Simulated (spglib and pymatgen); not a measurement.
## Y$_{5}$Ge$_{3}$C structure problem

```cif
data_C2Ge6Y10
_chemical_formula_sum 'Y10 Ge6 C2'
_space_group_name_H-M_alt 'P63/mcm'
_space_group_IT_number 193
_space_group_name_Hall '-P 6c 2'
_cell_length_a 8.48792
_cell_length_b 8.48792
_cell_length_c 6.50542
_cell_angle_alpha 90.000
_cell_angle_beta 90.000
_cell_angle_gamma 120.000
loop_
_atom_site_label
_atom_site_type_symbol
_atom_site_symmetry_multiplicity
_atom_site_Wyckoff_symbol
_atom_site_fract_x
_atom_site_fract_y
_atom_site_fract_z
_atom_site_occupancy
Y1 Y 4 d 0.33333 0.66667 0.00000 1
Y2 Y 6 g 0.22094 0.22094 0.75000 1
Ge1 Ge 6 g 0.40932 0.40932 0.25000 1
C1 C 2 b 0.00000 0.00000 0.00000 1
```

Q: Which lines does a powder of this crystal give with Fe Kα radiation (λ = 1.93735 Å)?

A: Simulated powder pattern, Fe Kα, λ = 1.93735 Å (kinematic, ideal powder, no thermal factors, no anomalous dispersion; the 30 strongest lines at most, above 1 %, up to 2θ = 90°):

| 2θ (°) | d (Å) | I/Imax (%) | hkl |
|---|---|---|---|
| 26.39 | 4.244 | 2.3 | (1 1 -2 0) |
| 34.65 | 3.253 | 17 | (0002) |
| 38.01 | 2.975 | 19 | (1 0 -1 2) |
| 40.81 | 2.778 | 33 | (2 1 -3 0) |
| 44.08 | 2.582 | 65 | (1 1 -2 2) |
| 44.56 | 2.555 | 100 | (2 1 -3 1) |
| 46.57 | 2.450 | 20 | (3 0 -3 0) |
| 46.87 | 2.436 | 9.4 | (2 0 -2 2) |
| 54.32 | 2.122 | 1.7 | (2 2 -4 0) |
| 54.58 | 2.113 | 1.9 | (2 1 -3 2) |
| 56.74 | 2.039 | 5.9 | (3 1 -4 0) |
| 57.39 | 2.017 | 11 | (2 2 -4 1) |
| 59.33 | 1.957 | 2.3 | (3 0 -3 2) |
| 59.73 | 1.945 | 4.8 | (3 1 -4 1) |
| 63.62 | 1.838 | 1.4 | (4 0 -4 0) |
| 66.06 | 1.777 | 14 | (2 2 -4 2) |
| 69.04 | 1.709 | 28 | (2 1 -3 3) |
| 72.80 | 1.632 | 1.9 | (3 2 -5 1) |
| 73.11 | 1.626 | 11 | (0004) |
| 74.30 | 1.604 | 12 | (4 1 -5 0) |
| 74.52 | 1.600 | 10 | (4 0 -4 2) |
| 79.39 | 1.517 | 4.6 | (2 2 -4 3) |
| 80.63 | 1.497 | 3.9 | (3 2 -5 2) |
| 81.41 | 1.485 | 2.1 | (3 1 -4 3) |
| 82.43 | 1.470 | 6.9 | (5 0 -5 0) |
| 84.65 | 1.439 | 1.0 | (4 1 -5 2) |
| 87.28 | 1.404 | 8.6 | (2 1 -3 4) |
| 88.42 | 1.389 | 4.6 | (4 2 -6 0) |
| 88.97 | 1.382 | 11 | (3 3 -6 1) |

Coordinates from mp-1178768 of the Materials Project (computed, not measured). (spglib and pymatgen; tolerance 0.01 Å.)
